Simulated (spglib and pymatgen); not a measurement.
Total pair distribution g(r) of the ideal crystal, all pairs weighted alike, broadened by a Gaussian of σ = 0.08 Å:

```
r (Å) | g(r)
      1.9 |  0.00
      2.0 |  0.02
      2.1 | #### 0.46
      2.2 | ################# 2.04
      2.3 | ################ 1.92
      2.4 | ### 0.38
      2.5 |  0.02
      2.6 | # 0.12
      2.7 | ######## 0.94
      2.8 | ############# 1.53
      2.9 | #### 0.53
      3.0 | ## 0.23
      3.1 | ############ 1.45
      3.2 | #################### 2.33
      3.3 | ####### 0.80
      3.4 | #### 0.47
      3.5 | ####################### 2.65
      3.6 | ############################## 3.53
      3.7 | ######### 1.01
      3.8 | #### 0.43
      3.9 | ############ 1.42
      4.0 | ########## 1.14
      4.1 | ## 0.20
      4.2 | ## 0.24
      4.3 | ########### 1.31
      4.4 | ############## 1.64
      4.5 | ###### 0.67
      4.6 | # 0.16
      4.7 |  0.01
      4.8 |  0.02
      4.9 | ### 0.35
      5.0 | ############# 1.57
      5.1 | ############# 1.54
      5.2 | ### 0.33
      5.3 | # 0.06
      5.4 | ##### 0.59
      5.5 | ############### 1.72
      5.6 | ########### 1.33
      5.7 | ########### 1.34
      5.8 | ############# 1.48
      5.9 | ############ 1.40
      6.0 | ############ 1.37
```

Q: To which candidate does the pair distribution belong?
A. CsSrF3, Pm-3m (No. 221), a = b = c = 4.7633 Å, α = β = γ = 90.00°
B. Cs3BiF6, Fm-3m (No. 225), a = b = c = 10.0749 Å, α = β = γ = 90.00°
C. Cs2CaF4, I4/mmm (No. 139), a = b = 4.4985 Å, c = 14.8330 Å, α = β = γ = 90.00°
D. ZnBiF6, R-3, hexagonal axes (No. 148), a = b = 5.5385 Å, c = 14.3371 Å, α = β = 90.00°, γ = 120.00°

A: B, Cs3BiF6, Fm-3m (No. 225), a = b = c = 10.0749 Å, α = β = γ = 90.00°

Other candidates: CsSrF3, DFT-relaxed, Materials Project mp-8397; Cs2CaF4, DFT-relaxed, Materials Project mp-15157; ZnBiF6, DFT-relaxed, Materials Project mp-1446593.

Structure: Materials Project mp-1112606, relaxed with DFT. By spglib and pymatgen, symprec 0.01 Å.
